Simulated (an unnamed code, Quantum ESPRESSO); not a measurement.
# Where does added charge sit? 12 sheets against an electrode

A charged slab and an electrode form a capacitor. How far does its effective gap ε₀/C fall short of the distance from the top atoms?

**Method.** Quantum ESPRESSO 7.5, ESM with bc3: vacuum below, a metal electrode at the cell's upper end. Ions are fixed where the unnamed code (PAW) or pw.x relaxed them, under PBE, with D3(BJ) for stacks. Runs without a † are unpolarised. C comes from the runs at the smallest and the largest positive charge, about 1.5 and 6×10¹³ e per cm² of the starting cell (electrons removed).

What came out:

| system | level | top atoms to electrode (Å) | C (µF/cm²) | ε₀/C (Å) | shortfall (Å) | shift of the far face's level (eV) | PBE gap of the neutral sheet, from the relaxation run (eV) |
| --- | --- | --- | --- | --- | --- | --- | --- |
| honeycomb AlAs, 2 layers, AB stacking | LDA, GBRV ultrasoft | 7.35 | 1.39 | 6.38 | 0.97 | +0.16 | 0.53 |
| 2H-WSTe, 1 layer | PBE, GBRV ultrasoft | 5.16 | 2.10 | 4.23 | 0.94 | +0.05 | 1.22 |
| Ti2CS2 MXene, 1 layer | PBEsol, GBRV ultrasoft | 7.20 | 1.41 | 6.26 | 0.93 | +0.01 | none |
| 2H-TaS2, 1 layer | LDA, GBRV ultrasoft | 7.18 | 1.41 | 6.27 | 0.91 | +0.02 | none |
| 1T-SiSe2, 1 layer | LDA, GBRV ultrasoft | 5.47 | 1.94 | 4.56 | 0.91 | +0.11 | 0.49 |
| 2H-MoS2, 1 layer | LDA, GBRV ultrasoft | 7.07 | 1.43 | 6.18 | 0.89 | +0.04 | 1.66 |
| W2CS2 MXene, 1 layer | PBE, GBRV ultrasoft | 7.29 | 1.38 | 6.40 | 0.89 | +0.01 | none |
| Nb2NS2 MXene, 1 layer | LDA, GBRV ultrasoft | 7.27 | 1.39 | 6.37 | 0.89 | +0.01 | none |
| Nb2CS2 MXene, 1 layer | PBEsol, GBRV ultrasoft | 5.17 | 2.07 | 4.28 | 0.89 | −0.01 | none |
| 1T-TaS2, 1 layer | PBEsol, GBRV ultrasoft | 5.21 | 2.05 | 4.33 | 0.89 | +0.01 | none |
| hBN, 2 layers, AB stacking | PBE, GBRV ultrasoft | 5.98 | 1.74 | 5.09 | 0.89 | +0.03 | 4.49 |
| Hf2NS2 MXene, 1 layer | LDA, GBRV ultrasoft | 5.29 | 1.99 | 4.46 | 0.83 | −0.02 | none |

**Answer.** The shortfall runs from 0.97 Å (honeycomb AlAs, 2 layers, AB stacking) to 0.83 Å (Hf2NS2 MXene, 1 layer). On 10 of 12 the far face's level moves by under 0.08 eV; in a sheet this can come from band filling and the drop across the sheet cancelling. On 2 the far level rises by over 0.08 eV as electrons leave, the Fermi level sinking through the slab's own states; that quantum capacitance in series shortens the shortfall. By hand, for the first row: C = (0.0861 − 0.0215) e / (13.563 Å² × 5.497 V) × 1602 = 1.39 µF/cm², and 8.854/1.39 = 6.38 Å.

What the numbers leave out: C was taken on the side of removed electrons; at zero charge the shortfall can differ. Many sheets are model structures, and meshes resolve small carrier pockets only roughly. Rows were grouped by the size of the shortfall, and levels differ between them. Of 226 systems run, those whose charged runs converged are listed in this or a sister table.

Measured cost of this study's runs, whether or not they are used above, on shared hosts:

| program | run | level | formula | atoms | k-mesh | cutoff | hardware | runs | wall time |
| --- | --- | --- | --- | --- | --- | --- | --- | --- | --- |
| unnamed code | cell relaxation | PBE-D3(BJ) | AlAs | 4 | 12×12×1 | 420 eV | 4 threads of Arm Neoverse V1 | 1 | 38 s |
| unnamed code | cell relaxation | PBE | various | 3 to 5 | 12×12×1 | 420 eV | 4 threads of Arm Neoverse V2 | 7 | 6 to 18 s each |
| unnamed code | cell relaxation | PBE | SiSe2; TaS2; Hf2S2N | 3 to 5 | 12×12×1 | 420 eV | 4 threads of Arm Neoverse V1 | 3 | 7.9 to 37 s each |
| unnamed code | cell relaxation | PBE-D3(BJ) | BN | 4 | 12×12×1 | 420 eV | 4 threads of Arm Neoverse V2 | 1 | 3.4 s |
